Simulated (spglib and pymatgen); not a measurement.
## Ti3NbAl2 structure problem

```cif
data_Al2NbTi3
_chemical_formula_sum 'Ti3 Al2 Nb1'
_space_group_name_H-M_alt 'P-3m1'
_space_group_IT_number 164
_space_group_name_Hall '-P 3 2"'
_cell_length_a 4.58454
_cell_length_b 4.58454
_cell_length_c 5.46756
_cell_angle_alpha 90.000
_cell_angle_beta 90.000
_cell_angle_gamma 120.000
loop_
_atom_site_label
_atom_site_type_symbol
_atom_site_symmetry_multiplicity
_atom_site_Wyckoff_symbol
_atom_site_fract_x
_atom_site_fract_y
_atom_site_fract_z
_atom_site_occupancy
Ti1 Ti 2 d 0.66667 0.33333 0.27170 1
Ti2 Ti 1 a 0.00000 0.00000 0.00000 1
Al1 Al 2 d 0.33333 0.66667 0.23351 1
Nb1 Nb 1 b 0.00000 0.00000 0.50000 1
```

Compute the powder pattern for Mo Kα radiation (λ = 0.71073 Å).

Simulated powder pattern, Mo Kα, λ = 0.71073 Å (kinematic, ideal powder, no thermal factors, no anomalous dispersion; the 30 strongest lines at most, above 1 %, up to 2θ = 45°):

```json
[
 {"2θ (°)": "7.45", "I/Imax (%)": "9.2", "hkl": "(0001)"},
 {"2θ (°)": "10.27", "I/Imax (%)": "21", "hkl": "(1 0 -1 0)"},
 {"2θ (°)": "12.70", "I/Imax (%)": "17", "hkl": "(0 1 -1 1)+(1 0 -1 1)"},
 {"2θ (°)": "17.84", "I/Imax (%)": "95", "hkl": "(1 1 -2 0)"},
 {"2θ (°)": "18.16", "I/Imax (%)": "100", "hkl": "(0 1 -1 2)+(1 0 -1 2)"},
 {"2θ (°)": "19.35", "I/Imax (%)": "5.6", "hkl": "(1 1 -2 1)"},
 {"2θ (°)": "20.62", "I/Imax (%)": "3.5", "hkl": "(2 0 -2 0)"},
 {"2θ (°)": "21.96", "I/Imax (%)": "4.0", "hkl": "(2 0 -2 1)+(0 2 -2 1)"},
 {"2θ (°)": "24.78", "I/Imax (%)": "3.8", "hkl": "(1 0 -1 3)+(0 1 -1 3)"},
 {"2θ (°)": "25.56", "I/Imax (%)": "36", "hkl": "(2 0 -2 2)+(0 2 -2 2)"},
 {"2θ (°)": "27.40", "I/Imax (%)": "3.0", "hkl": "(2 1 -3 0)"},
 {"2θ (°)": "28.43", "I/Imax (%)": "3.6", "hkl": "(1 2 -3 1)+(2 1 -3 1)"},
 {"2θ (°)": "30.14", "I/Imax (%)": "5.6", "hkl": "(0004)"},
 {"2θ (°)": "30.70", "I/Imax (%)": "2.0", "hkl": "(0 2 -2 3)+(2 0 -2 3)"},
 {"2θ (°)": "31.15", "I/Imax (%)": "17", "hkl": "(3 0 -3 0)"},
 {"2θ (°)": "31.35", "I/Imax (%)": "37", "hkl": "(1 2 -3 2)+(2 1 -3 2)"},
 {"2θ (°)": "31.92", "I/Imax (%)": "3.7", "hkl": "(1 0 -1 4)+(0 1 -1 4)"},
 {"2θ (°)": "32.08", "I/Imax (%)": "1.3", "hkl": "(3 0 -3 1)+(0 3 -3 1)"},
 {"2θ (°)": "35.24", "I/Imax (%)": "20", "hkl": "(1 1 -2 4)"},
 {"2θ (°)": "35.73", "I/Imax (%)": "2.5", "hkl": "(2 1 -3 3)+(1 2 -3 3)"},
 {"2θ (°)": "36.13", "I/Imax (%)": "10", "hkl": "(2 2 -4 0)"},
 {"2θ (°)": "36.80", "I/Imax (%)": "2.3", "hkl": "(0 2 -2 4)+(2 0 -2 4)"},
 {"2θ (°)": "37.65", "I/Imax (%)": "1.1", "hkl": "(3 1 -4 0)"},
 {"2θ (°)": "38.44", "I/Imax (%)": "1.4", "hkl": "(3 1 -4 1)+(1 3 -4 1)"},
 {"2θ (°)": "40.72", "I/Imax (%)": "15", "hkl": "(3 1 -4 2)+(1 3 -4 2)"},
 {"2θ (°)": "41.18", "I/Imax (%)": "3.2", "hkl": "(2 1 -3 4)+(1 2 -3 4)"},
 {"2θ (°)": "42.21", "I/Imax (%)": "1.1", "hkl": "(1 1 -2 5)"},
 {"2θ (°)": "43.89", "I/Imax (%)": "9.0", "hkl": "(3 0 -3 4)+(0 3 -3 4)"},
 {"2θ (°)": "44.30", "I/Imax (%)": "1.3", "hkl": "(1 3 -4 3)+(3 1 -4 3)"},
 {"2θ (°)": "44.78", "I/Imax (%)": "5.4", "hkl": "(0 4 -4 2)+(4 0 -4 2)"}
]
```

Coordinates from mp-1208228 of the Materials Project (computed, not measured). Worked out with spglib and pymatgen to 0.01 Å.
